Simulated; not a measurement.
The density of states at the Fermi level in a series of structures.

Cell A: NbRu (CsCl type, Pm-3m), 2 atoms in the cell; this is a cell whose start was taken from, or built on, an entry of a structure database, and that this text hasn't matched to a measured one; spin state with PBE: run without spin, k-point mesh 16×16×16 on the run's own vectors.
```
NbRu
1.0
    3.17490     0.00000     0.00000
    0.00000     3.17490     0.00000
    0.00000     0.00000     3.17490
Nb Ru
1 1
Direct
  0.00000   0.00000   0.00000
  0.50000   0.50000   0.50000
```

Cell B: NbRu (P4/mmm), 2 atoms in the cell; this is a cell whose start was taken from, or built on, an entry of a structure database, and that this text hasn't matched to a measured one; spin state with PBE: run without spin, k-point mesh 16×16×14 on the run's own vectors.
```
NbRu
1.0
    3.05931     0.00000     0.00000
    0.00000     3.05931     0.00000
    0.00000     0.00000     3.41801
Nb Ru
1 1
Direct
  0.00000   0.00000   0.00000
  0.50000   0.50000   0.50000
```

All numbers come from an electronic-structure code, plane waves with PAW, its PAW set soft_1, cutoff 500 eV. The structures are at rest with PBE; other levels are single points on them. Neutral cells; Fermi-Dirac smearing of at most 0.10 eV in the solids, energies taken to zero width. The lattices are those relaxed with PBE, so at other levels the solids can be strained. Spin-orbit coupling is left out. A dispersion term ran beside these levels; it doesn't touch the electrons. Both spins, broadened by a Gaussian of 0.2 eV on the run's mesh.

Predict the density of states at the Fermi level (states/eV per atom) of each cell with r2SCAN.


```tsv
cell	r2SCAN
A	1.5
B	1.1
```

With r2SCAN the value of A exceeds that of B by 0.4 states/eV per atom.
